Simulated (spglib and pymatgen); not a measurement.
## CsErZnTe3 structure problem

This cell was written in a non-standard basis with a shifted origin.

```
CsErZnTe3
1.0
   -6.97415     4.04246     3.62026
   20.08241    -4.19698     2.92931
    7.16554     6.38420     6.67515
Cs Er Te Zn
2 2 6 2
Direct
  0.22968   0.38632   0.72256
  0.22968   0.87728   0.73160
  0.22968   0.13180   0.22708
  0.22968   0.13180   0.72708
  0.22968   0.51157   0.90300
  0.22968   0.07387   0.03501
  0.22968   0.75203   0.16254
  0.22968   0.51157   0.29162
  0.22968   0.18973   0.41915
  0.22968   0.75203   0.55116
  0.22968   0.67134   0.43754
  0.22968   0.59226   0.01662
```

### Question
What is the symmetry of this crystal? Give space group, standard cell and sites.

### Answer
Orthorhombic, point group mmm, Pearson symbol oS24; the primitive cell holds 12 atoms. Sites, in one of the equivalent choices of origin:

Space group Cmcm (No. 63); a = 4.4168 Å, b = 17.1125 Å, c = 11.6902 Å, α = β = γ = 90.00°

```
atom  site  symmetry       x       y       z
----  ----  --------  ------  ------  ------
Cs      4c       m2m  0.0000  0.2545  0.2500
Er      4a     2/m..  0.0000  0.0000  0.0000
Zn      4c       m2m  0.0000  0.5395  0.2500
Te      4c       m2m  0.0000  0.0579  0.7500
Te      8f       m..  0.0000  0.6202  0.0557
```

The structure is the DFT-relaxed one (GGA, GGA+U or r2SCAN) of Materials Project entry mp-569107. By spglib and pymatgen, symprec 0.01 Å.
